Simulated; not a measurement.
Planning a run of the program on CsPbCl3 (Pm-3m). The input:

```yaml
crystal:
  lattice:
    - [5.605, 0.0, 0.0]
    - [0.0, 5.605, 0.0]
    - [0.0, 0.0, 5.605]
  atoms:
    - { symbol: Cs, position: [0.0, 0.0, 0.0] }
    - { symbol: Pb, position: [0.5, 0.5, 0.5] }
    - { symbol: Cl, position: [0.5, 0.5, 0.0] }
    - { symbol: Cl, position: [0.0, 0.5, 0.5] }
    - { symbol: Cl, position: [0.5, 0.0, 0.5] }
kpoints:
  mp_grid: { grid: [4, 4, 4] }
hamiltonian:
  xc: pbe
  pseudopotentials: { kind: paw, paw: { folder: soft_1 } }
scf:
  occupations: { method: fixed }
gw:
  n_empty_bands: 286
  ecut_chi: 150
  qp_bands: [v1, c1]
  qp_kpoints: []
  bse:
    transition_bands: [v9, c5]
    qp_source: scissors
    spin: singlet
    broadening: 0.3
    e_max: 9
    de: 0.1
    n_excitons: 12
    scissors: 1.287
```

```sh
dft run input.yaml --threads 2 --pin off --max-ram 92160MiB --backend cuda --events-out ev --progress --plain --runs-dir out --devices 1 --max-vram 13GiB
```

Q: How long will it take on 1 × NVIDIA H100 80GB HBM3 (shared by 6 runs) with 2 threads of AMD EPYC 7R13 (Zen 3), shared host, and how much memory?

It took 17 s; on shared hardware allow 8.7 s to 35 s. Peak host memory was 2.0 GiB. The sizes that set the cost: 3407 plane waves a state, 10 irreducible k points, 308 bands summed, 739 plane waves in the screening, 3033 rows in the electron-hole matrix and 7 SCF cycles.

The kernel grows as the square of the matrix size, and full diagonalisation as its cube.

[Paths, hosts, dates, memory and timing lines, banners, echoed tables and standing remarks are left out of the program output.]

[Logs are printed without paths, hosts, clocks, repeated set-up lines and the standing remarks that a program may print on its own settings, such as how far it seeks lower states.]

[Runs of the session that timed out or met a known fault of the program may be left out.]

[Cells called generated may have been cut or substituted from an entry of the Crystallography Open Database or the Materials Project.]

[Hosts, paths, dates, database ids (printed as entryN), source tags and the programs' standing remarks are cut or masked in the printed files.]
